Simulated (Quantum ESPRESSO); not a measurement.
Field gradients of InAs from the PAW reconstruction of the field gradient on a scalar-relativistic PBE ground state (a modified build of Quantum ESPRESSO, JTH datasets). The input of pw.x:

```
&CONTROL
  calculation = 'scf'
  prefix = 'x'
  pseudo_dir = './pseudo'
  outdir = './out'
  tprnfor = .true.
/
&SYSTEM
  ibrav = 0
  nat = 4
  ntyp = 2
  ecutwfc = 40
  ecutrho = 160
  occupations = 'smearing'
  smearing = 'fd'
  degauss = 0.006
  nbnd = 39
/
&ELECTRONS
  mixing_beta = 0.4
  electron_maxstep = 150
  conv_thr = 1e-10
/
ATOMIC_SPECIES
In 114.818 In.GGA_PBE-JTH.UPF
As 74.922 As.GGA_PBE-JTH.UPF
CELL_PARAMETERS angstrom
    4.311400032097     0.000000000000     0.000000000000
   -2.155700016048     3.733781953673     0.000000000000
    0.000000000000     0.000000000000     7.088790000000
ATOMIC_POSITIONS crystal
In     0.666667000000     0.333333000000     0.500590000000
In     0.333333666667     0.666666333333     0.000590000000
As     0.666667000000     0.333333000000     0.874910000000
As     0.333333666667     0.666666333333     0.374910000000
K_POINTS automatic
11 11 6 0 0 0
```
The geometry is a computed Materials Project entry, not a measured one. It is InAs in P6₃mc; whether this form has been observed was not checked. Stability against distortions was not tested.

Vzz is the sum of three terms, each taken along its main axis: the smooth valence density, the ions (nucleus and frozen core) with the augmentation charges of all other spheres, and the all-electron minus smooth density in the atom's own sphere. The split hangs on the datasets.  Cores are frozen. Against all-electron runs on small test molecules, this scheme's |Vzz| missed by −17 % on In, −8 % on As. Spin–orbit coupling is left out, a limit on In.

```json
[
 {"site": "In (atoms 1, 2)", "smooth valence density": "-0.002", "ions and other spheres": "0.002", "own sphere": "?", "Vzz (a.u.)": "?"},
 {"site": "As (atoms 3, 4)", "smooth valence density": "-0.002", "ions and other spheres": "0.003", "own sphere": "?", "Vzz (a.u.)": "?"}
]
```

Fill in the missing entries.


- In (atoms 1, 2), own sphere: 0.041
- In (atoms 1, 2), Vzz (a.u.): 0.041
- As (atoms 3, 4), own sphere: 0.064
- As (atoms 3, 4), Vzz (a.u.): 0.065
